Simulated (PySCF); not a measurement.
Gas-phase reaction: 3 BF2OH + 3 B2O2 → 2 B3O3F3 + B3O3H3

Computed with PySCF and rigid-rotor harmonic-oscillator thermochemistry at 1 bar. † marks an energy on the PBE0/def2-TZVP geometry and frequencies; other levels use their own. MP2 and CCSD(T) freeze the core. 6-31G* has spherical d functions here. All species are closed-shell singlets. B3LYP is the form with VWN-RPA correlation. BF2OH: computed as isolated molecules; such fragments, hydroxides, amides, oligomers or adducts are transient or little studied in the gas. MP2 isn't extrapolated to the basis-set limit. CCSD(T) isn't extrapolated to the basis-set limit. Warning, large T1 diagnostic: B2O2 (CCSD(T)/def2-SVP†).

```csv
level,"ΔH°(298 K), kJ"
B3LYP/6-31G*,[?]
BLYP/def2-TZVP†,-1060
CCSD(T)/def2-SVP†,[?]
MP2/def2-SVP†,[?]
PBE0/def2-SVP†,-1384
LDA/def2-TZVP†,-1448
ωB97X-V/def2-TZVP†,-1327
```

Q: Some entries are withheld; supply them.

A: 
- B3LYP/6-31G*, ΔH°(298 K), kJ: -1343
- CCSD(T)/def2-SVP†, ΔH°(298 K), kJ: -1225
- MP2/def2-SVP†, ΔH°(298 K), kJ: -1201
